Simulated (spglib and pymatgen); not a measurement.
# HoCd3: one structure

```cif
data_Cd12Ho4
_chemical_formula_sum 'Ho4 Cd12'
_space_group_name_H-M_alt 'Cmcm'
_space_group_IT_number 63
_space_group_name_Hall '-C 2c 2'
_cell_length_a 7.07176
_cell_length_b 10.78821
_cell_length_c 4.82973
_cell_angle_alpha 90.000
_cell_angle_beta 90.000
_cell_angle_gamma 90.000
loop_
_atom_site_label
_atom_site_type_symbol
_atom_site_symmetry_multiplicity
_atom_site_Wyckoff_symbol
_atom_site_fract_x
_atom_site_fract_y
_atom_site_fract_z
_atom_site_occupancy
Ho1 Ho 4 c 0.00000 0.63625 0.25000 1
Cd1 Cd 4 c 0.00000 0.17373 0.25000 1
Cd2 Cd 8 g 0.28313 0.40591 0.25000 1
```

Problem. List the strongest reflections for Fe Kα radiation (λ = 1.93735 Å).

Solution. Simulated powder pattern, Fe Kα, λ = 1.93735 Å (kinematic, ideal powder, no thermal factors, no anomalous dispersion; the 30 strongest lines at most, above 1 %, up to 2θ = 90°):

| 2θ (°) | d (Å) | I/Imax (%) | hkl |
|---|---|---|---|
| 30.01 | 3.741 | 3.1 | (111) |
| 31.23 | 3.598 | 1.1 | (021) |
| 31.80 | 3.536 | 1.4 | (200) |
| 38.24 | 2.957 | 11 | (220) |
| 42.10 | 2.697 | 19 | (040) |
| 42.53 | 2.671 | 13 | (131) |
| 45.17 | 2.522 | 100 | (221) |
| 47.30 | 2.415 | 28 | (002) |
| 48.58 | 2.355 | 20 | (041) |
| 49.75 | 2.303 | 5.2 | (310) |
| 55.99 | 2.064 | 1.3 | (150) |
| 62.38 | 1.870 | 5.5 | (222) |
| 65.15 | 1.799 | 11 | (042) |
| 66.45 | 1.768 | 7.6 | (400) |
| 71.07 | 1.667 | 3.8 | (312) |
| 74.37 | 1.603 | 8.0 | (260) |
| 74.98 | 1.592 | 4.4 | (350) |
| 75.25 | 1.587 | 1.6 | (421) |
| 76.26 | 1.569 | 1.1 | (152) |
| 79.11 | 1.521 | 4.3 | (261) |
| 80.07 | 1.506 | 1.3 | (170) |
| 81.86 | 1.479 | 4.4 | (440) |
| 84.65 | 1.439 | 2.0 | (133) |
| 84.73 | 1.438 | 3.4 | (171) |
| 85.54 | 1.427 | 8.0 | (402) |
| 86.48 | 1.414 | 17 | (223) |
| 86.49 | 1.414 | 5.6 | (441) |
| 88.97 | 1.382 | 3.8 | (043) |

The structure is the DFT-relaxed one (GGA, GGA+U or r2SCAN) of Materials Project entry mp-11302. (spglib and pymatgen; tolerance 0.01 Å.)
